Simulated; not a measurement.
# H-SiSi-F chair monolayer in a perpendicular field, part 2 of 2

What dipole does a perpendicular field induce in the H-SiSi-F chair monolayer, and does the gap follow? A positive field points along +c.

Plane-wave DFT, PBE-D3(BJ), built-in PAW.

So far. Step 2 (Relaxing the slab): The lattice constant a goes from 3.663 to 3.897 Å.

## Step 3: Atoms held, field 0, start network

A sawtooth potential applies the field, turning back in the middle of the vacuum. With the dipole correction the typed value is the field outside the slab. The induced dipole is small, so the SCF threshold is tight.

The cell differs from the one that the last finished run ended in (c 38.640 → 21.837 Å).

Input file input.yaml:

```yaml
crystal:
  lattice:
    - [3.8971820428, 0.0, 0.0]
    - [-1.9485910214, 3.3750586522, 0.0]
    - [0.0, 0.0, 21.8369478408]
  atoms:
    - { symbol: F, position: [0.6666666667, 0.3333333333, 0.4121455098] }
    - { symbol: Si, position: [0.6666666667, 0.3333333333, 0.4863854653] }
    - { symbol: Si, position: [0.3333333333, 0.6666666667, 0.5190161019] }
    - { symbol: H, position: [0.3333333333, 0.6666666667, 0.5878544902] }
kpoints:
  mp_grid: { grid: [18, 18, 1] }
  band_path:
    path: [[0, 0, 0], [0.5, 0, 0], [0.33333333, 0.33333333, 0], [0, 0, 0]]
    npoints: 16
hamiltonian:
  xc: pbe
  dispersion: d3bj
scf:
  occupations: { method: fermi_dirac, width: 0.02585 }
  convergence: { dr2_threshold: 1.0e-10 }
efield:
  axis: 3
  dipole_correction: true
  ramp_position: 0.97
  ramp_width: 0.06
  amplitude: 0
output:
  dos: { projected: true, e_range: [-6, 5] }
  write_potential: true
  write_density: true
  volumetric_format: npy
  elf: true
```

Started as:

```console
$ dft run input.yaml --threads 2 --pin off --max-ram 3072MiB --backend cpu --events-out ev --progress --plain --runs-dir out
```

Numbers of over 12 decimals in the logs are rounded to 6 here.

Log:

```text
[...]
Crystal: 4 atoms, lattice volume = 287.226 Å³
Basis set: ecut = 420 eV, 5689 PW (Γ)
Bands: 12, of which v1, the nominal top of the filled ones, is band 8 counted from 1 (7 counted from 0)
Symmetry: 6 space group operations
[...]
k-points: 37 of 324 (time reversal used)
[...]
SCF iter   1: F=—  HF=-2096.826402 eV  |F-HF|=—  |Δ(HF+E_count)|=         —  Δρ=1.54e-3  dr2=1.41e-2  ethr=1.77e-3  p=0.130 e·Å  D=8.19e-2 V/Å  ΔV_dip=-1.79 eV  dr2_dipole=9.61e-5  V_vac-E_F(+/−)=3.83/5.62 eV  ⟨swp⟩=8.9  Hψ=4048  notcnv=0
efield: sawtooth ramp at fractional position 0.9700 (set: `efield.ramp_position`, or a place that a band, a saddle search or an elastic batch's reference lends), width 0.0600; the density the first Hamiltonian is built on has a dipole p = 0.130 e·Å; the dipole correction subtracts the counter field D = 8.19e-2 V/Å, which shifts the + side's vacuum level by -1.79 eV against the − side's; the planar-averaged density in the ramp window peaks in size at 3.4e-6 e/Å³
[...]
SCF iter   2: F=—  HF=-2096.826101 eV  |F-HF|=—  |Δ(HF+E_count)|=   3.02e-4  Δρ=7.95e-4  dr2=5.89e-3  ethr=8.81e-5  p=0.121 e·Å  D=7.64e-2 V/Å  ΔV_dip=-1.67 eV  dr2_dipole=1.12e-3  V_vac-E_F(+/−)=4.07/5.73 eV  ⟨swp⟩=4.0  Hψ=1310  notcnv=0
[...]
SCF iter   9: F=-2096.825612 eV  HF=-2096.825612 eV  |F-HF|=2.96e-11  |Δ(HF+E_count)|=   3.24e-9  Δρ=6.44e-8  dr2=1.36e-11  ethr=1.00e-12  p=0.140 e·Å  D=8.84e-2 V/Å  ΔV_dip=-1.93 eV  dr2_dipole=6.91e-13  V_vac-E_F(+/−)=4.01/5.94 eV  ⟨swp⟩=5.7  Hψ=1824  notcnv=0
SCF 1 converged in 9 iterations: F = -2096.825612 eV  dr2 = 1.36e-11
[...]
NSCF: frozen V_eff on 49 k-points
efield: sawtooth ramp at fractional position 0.9700 (kept from the solve that this one continues, or follows in the run), width 0.0600; the density the first Hamiltonian is built on has a dipole p = 0.140 e·Å; the dipole correction subtracts the counter field D = 8.84e-2 V/Å, which shifts the + side's vacuum level by -1.93 eV against the − side's; the planar-averaged density in the ramp window peaks in size at 2.4e-6 e/Å³
[...]
SCF converged after 9 iterations
Free energy (F): -2096.825612 eV
[...]
Internal energy: -2096.825612 eV  (E = F + TS)
E sigma→0 (E₀):  -2096.825612 eV
Fermi energy:    -2.952599 eV
Dipole field:    D = 0.088390 V/Å  (p = 0.140302 e·Å, saw-weighted, corrected)
Work function:   Φ+ = 4.0142 eV   Φ− = 5.9443 eV
Levels:          The Fermi level and band energies are counted from a zero that moves with the ramp; work functions are not
[...]
--- Band table (eV; the first three rows and the last of 37) ---
  k-point 0: bands = [... 4 lower, -8.6041, -7.8238, -3.7910, -3.7910, -2.1378, -0.0064, 0.0686, 0.0686]
  k-point 1: bands = [... 4 lower, -8.6084, -7.8110, -4.0951, -3.8553, -1.9421, -0.0252, 0.1523, 0.2003]
  k-point 2: bands = [... 4 lower, -8.6208, -7.7816, -4.7194, -4.0228, -1.6407, -0.1504, 0.4744, 0.5677]
  k-point 36: bands = [... 4 lower, -8.8407, -8.7772, -6.6756, -6.4965, -0.0967, 1.0185, 1.6413, 2.7969]
```

Elapsed: 25 s, on 2 threads of Intel Xeon at 2.50GHz (Skylake/Cascade Lake), shared host; peak memory 0.53 GiB; 49 s of CPU time.

This step gave:

```
gap on the k-mesh                  : 1.653 eV
dipole along the normal            : 0.1403 e·Å
gap along the path                 : 1.653 eV
smallest direct gap along the path : 1.653 eV
step between the vacuum levels     : -1.930 eV
ionisation energy, upper face      : 4.853 eV
electron affinity, upper face      : 3.199 eV
ionisation energy, lower face      : 6.783 eV
gap, the smaller of path and mesh  : 1.653 eV
```

Running mean over a fixed 2.8 Å (it still follows the layers) of the planar mean; the ramp of the sawtooth is left out. Electron's electrostatic potential energy less the Fermi level against z:

```
z (Å)  electron's electrostatic potential energy less the Fermi level (eV)
    3                                                                 5.94
    4                                                                 5.94
    5                                                                 5.94
    6                                                                 5.94
    7                                                                 5.86
    8                                                                 4.15
    9                                                                 1.31
   10                                                                -4.51
   11                                                                -6.02
   12                                                                -3.69
   13                                                                 1.61
   14                                                                 3.47
   15                                                                 3.98
   16                                                                 4.01
   17                                                                 4.01
   18                                                                 4.01
```

The density of states has structure finer than the step of the table below, so its rows give means over 0.25 eV, whole bins alone (the curve runs from -6 to 2.71 eV). Peaks (eV: height): -5.920: 9.65, -5.810: 10.3, -5.670: 10.0, -4.810: 13.8, -3.680: 13.6.

Density of states against energy, zero at the Fermi level of the run, which the smearing sets inside the gap; means over each step:

energy (eV), density of states (states/eV a cell) and a bar:
```
    -5.75        8.5 ##############################
    -5.50        2.2 ########
    -5.25        1.2 ####
    -5.00        1.3 #####
    -4.75        2.2 ########
    -4.50        0.0 
    -4.25        0.0 
    -4.00        0.0 
    -3.75        4.0 ##############
    -3.50        2.4 ########
    -3.25        1.2 ####
    -3.00        1.1 ####
    -2.75        1.0 ####
    -2.50        1.1 ####
    -2.25        1.5 #####
    -2.00        1.2 ####
    -1.75        0.9 ###
    -1.50        0.7 ##
    -1.25        0.5 ##
    -1.00        0.4 ##
    -0.75        0.0 
    -0.50        0.0 
    -0.25        0.0 
     0.00        0.0 
     0.25        0.0 
     0.50        0.0 
     0.75        0.0 
     1.00        0.2 #
     1.25        1.1 ####
     1.50        1.8 ######
     1.75        1.1 ####
     2.00        1.0 ###
     2.25        0.8 ###
     2.50        2.3 ########
```

Projected DOS per atom over height of the atomic layer and energy from the Fermi level. Layers: F Si Si H from below.

Ten even steps from '_' (0.00 states/eV) to '@' (6.02 states/eV), each cell a mean:
```
__..____
________
__..____
__..____
________
________
________
________
________
________
________
________
____..__
________
________
____..__
____..__
________
________
________
..______
@@..____
```
Columns: height of the atomic layer (Å) from 9 to 12.8 (not evenly spaced); rows upwards: energy from the Fermi level (eV) from -5.96 to 2.68.

The electronic bands at the labelled points (eV, zero at the Fermi level of the run, which the smearing sets inside the gap):

```
  point  band 5  band 6  band 7  band 8  band 9  band 10  band 11  band 12
      Γ   -5.65   -4.87   -0.84   -0.84    0.81     2.95     3.02     3.02
halfway   -5.72   -4.88   -3.27   -1.62    1.45     2.73     4.00     5.06
      M   -5.80   -5.65   -3.72   -2.12    1.13     2.39     4.34     6.28
halfway   -5.88   -5.68   -3.69   -3.04    2.51     2.87     4.43     5.03
      K   -5.89   -5.82   -3.72   -3.54    2.86     3.97     4.59     5.75
halfway   -5.80   -4.97   -3.38   -2.29    2.19     3.27     3.95     4.21
      Γ   -5.65   -4.87   -0.84   -0.84    0.81     2.95     3.02     3.02
```

The electronic bands as a text plot (rows in eV, shown from -8.6 to 3.0 only):

```
    2.8 |+++++++++++++++++        ++++++++++++++       ++++++++++
    2.3 |                 ++++++++++            ++++++
    1.8 |                       ++                    ++++
    1.3 |   ++++++++++++++++++++                          +++++
    0.8 |+++                                                   ++
    0.4 |
   -0.1 |
   -0.6 |*                                                      *
   -1.1 | ******                                          ******
   -1.6 |   *   *****                                  ***  *
   -2.1 |    **      **********                     ***   **
   -2.5 |      **              ***                 *     *
   -3.0 |        ***              ***          ****   ***
   -3.5 |           **********************************
   -4.0 |
   -4.5 |
   -5.0 |*************                             **************
   -5.4 |*******      **************         ******       *******
   -5.9 |   *************************************************
   -6.4 |                *****************
   -6.9 |
   -7.4 |**********                                    **********
   -7.9 |          *******                     ********
   -8.4 |                 *********************
         Γ                   M           K                      Γ
```

Valence density in the ca plane at fractional y = 0.333, with atoms of F and Si within 0.2 Å of it. It is the smooth field of the valence electrons, not physical close to the nuclei.

Ten steps, logarithmic in the rise over the least value, from '0' (0 e/Å³) to '9' (10 e/Å³), each cell a mean:
```
00000000000000000012222233321000000000000000
00000000000000000135653333321000000000000000
00000000000000000259975312221000000000000000
00000000000000000269985312221000000000000000
00000000000000000146753323321000000000000000
00000000000000000012322233321000000000000000
00000000000000000000001122221100000000000000
00000000000000000000000122221100000000000000
00000000000000000000000122221110000000000000
00000000000000000000001122221100000000000000
```
Columns run along c (16.0 Å, from fractional 0.08 to 0.82 of the cell), rows up along a (3.9 Å). Atoms in or near the plane, at fractional coordinates: F at (0.41, 0.67), Si at (0.49, 0.67).

ELF in the ca plane at fractional y = 0.333, with atoms of F and Si within 0.2 Å of it. It is the smooth field of the valence electrons, not physical close to the nuclei.

Ten even steps from '0' (0.00) to '9' (0.89), each cell a mean:
```
00000000000246522599963111000000000000000000
00000000001489874368852000000000000000000000
00000000002698786233441000000000000000000000
00000000002697686233431000000000000000000000
00000000002589874257752000000000000000000000
00000000001256532599962100000000000000000000
00000000000012101589853234320000000000000000
00000000000000001467643467642000000000000000
00000000000000001467643467742000000000000000
00000000000011001589853234420000000000000000
```
Columns run along c (16.0 Å, from fractional 0.19 to 0.92 of the cell), rows up along a (3.9 Å). Atoms in or near the plane, at fractional coordinates: F at (0.41, 0.67), Si at (0.49, 0.67).

Electrostatic potential energy in the ca plane at fractional y = 0.333, with atoms of F and Si within 0.2 Å of it. With pseudopotentials it is smooth inside the atoms' cores, unlike the true potential.

Ten even steps from '0' (-40 eV) to '9' (3 eV), each cell a mean:
```
99999999999999999999998767789999999999999999
99999999999999999996466311578999999999999999
99999999999999999950003000168999999999999999
99999999999999999950003000168999999999999999
99999999999999999984256201478999999999999999
99999999999999999999998666789999999999999999
99999999999999999999999888888999999999999999
99999999999999999999999988788999999999999999
99999999999999999999999988788999999999999999
99999999999999999999999888888999999999999999
```
Columns run along c (16.0 Å, from fractional 0.08 to 0.82 of the cell; values clipped at the 3rd and 97th percentile), rows up along a (3.9 Å). Atoms in or near the plane, at fractional coordinates: F at (0.41, 0.67), Si at (0.49, 0.67).

The gap is 1.65 eV, with the valence edge 4.85 eV and the conduction edge 3.20 eV under the upper vacuum level.

## Step 4: Single point, field 0.1 V/Å

input.yaml: that of step 3 with these lines changed.

```diff
@@ -24,7 +24,6 @@
   dipole_correction: true
-  ramp_position: 0.97
-  ramp_width: 0.06
-  amplitude: 0
+  ramp_position: 0.9313
+  ramp_width: 0.1374
+  amplitude: 0.1
 output:
-  dos: { projected: true, e_range: [-6, 5] }
   write_potential: true
@@ -32,2 +31 @@
   volumetric_format: npy
-  elf: true
```

Log:

```text
[...]
Crystal: 4 atoms, lattice volume = 287.226 Å³
Basis set: ecut = 420 eV, 5689 PW (Γ)
Bands: 12, of which v1, the nominal top of the filled ones, is band 8 counted from 1 (7 counted from 0)
Symmetry: 6 space group operations
[...]
k-points: 37 of 324 (time reversal used)
[...]
--- Band table (eV; the first three rows and the last of 37) ---
  k-point 0: bands = [... 4 lower, -8.6427, -7.8022, -3.7817, -3.7817, -2.1306, 0.0784, 0.0784, 0.1011]
  k-point 1: bands = [... 4 lower, -8.6470, -7.7898, -4.0858, -3.8461, -1.9349, 0.0121, 0.2102, 0.2382]
  k-point 2: bands = [... 4 lower, -8.6592, -7.7613, -4.7104, -4.0137, -1.6333, -0.1212, 0.5778, 0.5918]
  k-point 36: bands = [... 4 lower, -8.8671, -8.7885, -6.6741, -6.4788, -0.0782, 1.0479, 1.6678, 2.8034]
[key lines of the parts left out:]
SCF converged after 11 iterations
Free energy (F): -2096.840913 eV
Fermi energy:    -2.944355 eV
Dipole field:    D = 0.104392 V/Å  (p = 0.165703 e·Å, saw-weighted, corrected)
```

Elapsed: 25 s, on 2 threads; peak memory 0.52 GiB; 49 s of CPU time.

The dipole is 0.166 e·Å, 0.0254 e·Å from its value without field, and the gap 1.651 eV.

## Step 5: Single point, field -0.1 V/Å

input.yaml: that of step 4 with these lines changed.

```diff
@@ -26,3 +26,3 @@
   ramp_width: 0.1374
-  amplitude: 0.1
+  amplitude: -0.1
 output:
```

Log:

```text
[...]
Crystal: 4 atoms, lattice volume = 287.226 Å³
Basis set: ecut = 420 eV, 5689 PW (Γ)
Bands: 12, of which v1, the nominal top of the filled ones, is band 8 counted from 1 (7 counted from 0)
Symmetry: 6 space group operations
[...]
k-points: 37 of 324 (time reversal used)
[...]
--- Band table (eV; the first three rows and the last of 37) ---
  k-point 0: bands = [... 4 lower, -8.5663, -7.8456, -3.8009, -3.8009, -2.1458, -0.1405, 0.0581, 0.0581]
  k-point 1: bands = [... 4 lower, -8.5706, -7.8323, -4.1049, -3.8652, -1.9502, -0.1074, 0.0825, 0.1898]
  k-point 2: bands = [... 4 lower, -8.5831, -7.8018, -4.7290, -4.0324, -1.6492, -0.1927, 0.3346, 0.5572]
  k-point 36: bands = [... 4 lower, -8.8154, -8.7661, -6.6774, -6.5143, -0.1163, 0.9876, 1.6125, 2.7896]
[key lines of the parts left out:]
SCF converged after 11 iterations
Free energy (F): -2096.812854 eV
Fermi energy:    -2.961537 eV
Dipole field:    D = 0.072347 V/Å  (p = 0.114838 e·Å, saw-weighted, corrected)
```

The job ended after 27 s (2 threads; peak memory 0.51 GiB).

The dipole is 0.115 e·Å, -0.0255 e·Å from its value without field, and the gap 1.655 eV.

## Step 6: Response, atoms held

This step: plane-wave DFT, PBE-D3(BJ), built-in PAW; response to a field along the normal, atoms held.

The dipoles give the slope, and the difference of two potentials shows where the field is screened.

Numbers from this step:

| Property | Result |
| --- | --- |
| equivalent conductor thickness p/(ε₀AE) | 3.499 Å |
| distance between the outer atoms | 3.837 Å |

Dipole of the cell against applied field:

```
applied field (V/Å)  dipole of the cell (e·Å)
            -0.1000                     0.115
             0.0000                     0.140
             0.1000                     0.166
```

Local field over the applied field, running mean. From the potentials at -0.1 and 0.1 V/Å; running mean over 2.5 Å. Local field over applied field against z:

```
z (Å)  local field over applied field
  4.5                           1.000
  5.0                           1.000
  5.5                           1.000
  6.0                           0.998
  6.5                           0.993
  7.0                           0.972
  7.5                           0.913
  8.0                           0.820
  8.5                           0.710
  9.0                           0.596
  9.5                           0.450
 10.0                           0.305
 10.5                           0.224
 11.0                           0.189
 11.5                           0.175
 12.0                           0.249
 12.5                           0.408
 13.0                           0.565
 13.5                           0.705
 14.0                           0.837
 14.5                           0.930
 15.0                           0.975
 15.5                           0.992
 16.0                           0.998
 16.5                           0.999
 17.0                           1.000
 17.5                           1.000
```

Electrons, planar mean, per unit field. Induced electron density against z:

z (Å), induced electron density (e/Å³ per V/Å) and a bar from the least value:
```
      5.0    0.00000 ##############
      5.5    0.00000 ##############
      6.0    0.00000 ##############
      6.5    0.00002 ##############
      7.0    0.00009 ##############
      7.5    0.00040 ###############
      8.0    0.00139 ####################
      8.5    0.00269 #########################
      9.0    0.00116 ###################
      9.5    0.00012 ##############
     10.0    0.00128 ###################
     10.5    0.00379 ##############################
     11.0   -0.00009 #############
     11.5   -0.00277 ##
     12.0   -0.00052 ###########
     12.5   -0.00100 #########
     13.0   -0.00316 
     13.5   -0.00220 ####
     14.0   -0.00094 ##########
     14.5   -0.00034 ############
     15.0   -0.00011 #############
     15.5   -0.00003 ##############
     16.0   -0.00001 ##############
     16.5    0.00000 ##############
     17.0    0.00000 ##############
     17.5    0.00000 ##############
```

The smaller of the gaps on the path and on the k-mesh, counted as 0 under 0.03 eV. Table of gap by applied field:

```
applied field (V/Å)  gap (eV)
            -0.1000      1.66
             0.0000      1.65
             0.1000      1.65
```

By hand: between -0.1 and 0.1 V/Å the dipole changes by 0.05086 e·Å, a slope of 0.2543 e·Å²/V. A perfect conductor of thickness t has p = ε₀AEt, so t = 180.95 × 0.2543 / 13.153 = 3.50 Å (e/ε₀ = 180.95 V·Å, A in Å²).

The induced dipole is that of a conductor 3.50 Å thick.

## Step 7: Outcome

| Item | Value |
| --- | --- |
| gap without field | 1.65 eV |
| ionisation energy, upper face | 4.85 eV |
| electron affinity, upper face | 3.20 eV |
| step between the vacuum levels | -1.93 eV |
| equivalent conductor thickness, atoms held | 3.50 Å |

In words: The induced dipole equals that of a perfect conductor 3.50 Å thick, while the outer atoms lie 3.84 Å apart; an out-of-plane ε follows only once a thickness t is chosen, by 1 − 1/ε = 3.50 Å / t. The two faces differ: the vacuum level above lies 1.93 eV lower than the one below. The gap stays within 0.01 eV of 1.65 eV over the fields run, up to 0.1 V/Å in size. Semilocal functionals give gaps that are too small, and excitons are not included.

[Logs are printed without paths, hosts, clocks, repeated set-up lines and the standing remarks that a program may print on its own settings, such as how far it seeks lower states.]

[Hosts, paths, dates, database ids (printed as entryN), source tags and the programs' standing remarks are cut or masked in the printed files.]

[Maps of the electrostatic potential energy from the program leave out the sawtooth potential of an applied field or a dipole correction, so their vacuum need not be flat; planar profiles and work functions include it.]

[The density of states shown here was stored with 400 of the rows of the run's finer table, so its peaks can read low, often by over a quarter, or be missed, and its means over a window can be off by a tenth or more.]
